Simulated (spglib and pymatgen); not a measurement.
# Cr$_{3}$RhN: a form to analyse

Space group Pm-3m (No. 221); a = b = c = 3.8194 Å, α = β = γ = 90.00°

```tsv
atom	site	symmetry	x	y	z
Cr	3c	4/mm.m	0.0000	0.5000	0.5000
Rh	1a	m-3m	0.0000	0.0000	0.0000
N	1b	m-3m	0.5000	0.5000	0.5000
```

Task: Which reflections appear in the electron diffraction pattern down [1 -1 0]?

Result: one of each Friedel pair, out to 0.91 1/Å (kinematic intensities, thin crystal, no double diffraction; above 0.5 % of the strongest):

```
hkl     g (1/Å)  d (Å)  I (%)
------  -------  -----  -----
110       0.370  2.701    6.6
111       0.453  2.205     88
1 1 -1    0.453  2.205     88
002       0.524  1.910    100
112       0.641  1.559    2.7
1 1 -2    0.641  1.559    2.7
220       0.741  1.350     49
113       0.868  1.152     24
1 1 -3    0.868  1.152     24
222       0.907  1.103     30
2 2 -2    0.907  1.103     30
```

The structure is the DFT-relaxed one (GGA, GGA+U or r2SCAN) of Materials Project entry mp-21244. Analysis: spglib and pymatgen, 0.01 Å.
